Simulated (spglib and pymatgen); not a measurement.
Dy(FeSi)₂ in I4/mmm

Space group I4/mmm (No. 139); a = 3.877 Å, b = 3.877 Å, c = 9.835 Å, α = 90.00°, β = 90.00°, γ = 90.00°

```csv
atom,site,symmetry,x,y,z
Dy,2a,4/mmm,0.0000,0.0000,0.0000
Fe,4d,-4m2,0.0000,0.5000,0.2500
Si,4e,4mm,0.0000,0.0000,0.3716
```

All Fe atoms are moved by 0.15 Å along [010], the rest is kept.

Problem. Give the symmetry of the changed crystal and its independent sites.

Solution. Orthorhombic, point group mm2 (order 4, from 16), Pearson symbol oI10. Sites in one of the equivalent settings:

Space group Imm2 (No. 44); a = c = 3.8770 Å, b = 9.8345 Å, α = β = γ = 90.00°

```tsv
atom	site	symmetry	x	y	z
Dy	2a	mm2	0.0000	0.0000	0.0000
Fe	4d	m..	0.0000	0.2500	0.5387
Si	4d	m..	0.0000	0.3716	0.0000
```

The structure is the DFT-relaxed one (GGA, GGA+U or r2SCAN) of Materials Project entry mp-4939. Worked out with spglib and pymatgen to 0.01 Å.
